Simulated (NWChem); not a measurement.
System: C$_{2}$H$_{2}$N$_{3}$, doublet; SMILES N1=C[N]N=C1

Program: NWChem. Spin-unrestricted. In the optimisation the excess spin sits in a" (Cs, its own frame). Geometry: optimised at PBE0/def2-SVP, spin-unrestricted. No stability test was run on the SCF state. Level M06-2X/def2-SVP: energy and gradient on several grids; changes count from the extra-fine grid, which is no exact limit either.

```json
[
 {"grid": "xcoarse", "size of the energy change (μHa)": "20000", "largest change of a gradient component (μHa/bohr)": "4000", "time, medium = 1 (rough)": "about 1"},
 {"grid": "coarse", "size of the energy change (μHa)": "500", "largest change of a gradient component (μHa/bohr)": "500", "time, medium = 1 (rough)": "about 1"},
 {"grid": "medium", "size of the energy change (μHa)": "20", "largest change of a gradient component (μHa/bohr)": "100", "time, medium = 1 (rough)": "about 1"},
 {"grid": "fine", "size of the energy change (μHa)": "< 10", "largest change of a gradient component (μHa/bohr)": "60", "time, medium = 1 (rough)": "about 1"},
 {"grid": "xfine", "size of the energy change (μHa)": "< 10", "largest change of a gradient component (μHa/bohr)": "< 30", "time, medium = 1 (rough)": "3"}
]
```
